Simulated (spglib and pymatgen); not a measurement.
Space group P2₁/m (No. 11); a = 10.9871 Å, b = 3.9509 Å, c = 11.2540 Å, α = 90.00°, β = 108.84°, γ = 90.00°

```
atom  site  symmetry       x       y       z
----  ----  --------  ------  ------  ------
Nd      2e         m  0.5486  0.7500  0.1948
Er      2e         m  0.1795  0.7500  0.0019
Er      2e         m  0.0595  0.2500  0.6671
Er      2e         m  0.3385  0.2500  0.4131
S       2e         m  0.0223  0.2500  0.8878
S       2e         m  0.3028  0.7500  0.2514
S       2e         m  0.1050  0.2500  0.4408
S       2e         m  0.5817  0.2500  0.4069
S       2e         m  0.7651  0.2500  0.2276
S       2e         m  0.3811  0.2500  0.0364
```

Task: Which lines does a powder of this crystal give with Cu Kα radiation (λ = 1.54184 Å)?

Result: Simulated powder pattern, Cu Kα, λ = 1.54184 Å (kinematic, ideal powder, no thermal factors, no anomalous dispersion; the 30 strongest lines at most, above 1 %, up to 2θ = 90°):

| 2θ (°) | I/Imax (%) | hkl |
|---|---|---|
| 16.38 | 26 | (-2 0 1) |
| 23.72 | 78 | (-1 0 3) |
| 24.02 | 23 | (011) |
| 24.30 | 100 | (-3 0 1) |
| 24.59 | 26 | (-1 1 1) |
| 25.40 | 15 | (-2 0 3) |
| 26.43 | 67 | (111) |
| 27.58 | 45 | (202) |
| 27.77 | 50 | (-1 1 2) |
| 28.37 | 18 | (210) |
| 30.04 | 23 | (-2 1 2) |
| 31.01 | 16 | (112) |
| 31.18 | 71 | (211) |
| 32.45 | 18 | (-2 0 4) |
| 33.95 | 26 | (013) |
| 34.42 | 48 | (310) |
| 35.25 | 17 | (-3 0 4) |
| 37.08 | 24 | (113) |
| 39.88 | 17 | (-4 0 4) |
| 41.58 | 23 | (410) |
| 42.54 | 61 | (-4 1 3) |
| 44.15 | 40 | (114) |
| 45.94 | 45 | (020) |
| 46.59 | 34 | (-2 1 5) |
| 47.15 | 27 | (501) |
| 52.34 | 20 | (-1 2 3) |
| 52.64 | 26 | (-3 2 1) |
| 54.42 | 15 | (222) |
| 65.69 | 15 | (-7 1 4) |
| 67.95 | 18 | (521) |

Structure: Materials Project mp-1189069, relaxed with DFT. Worked out with spglib and pymatgen to 0.01 Å.
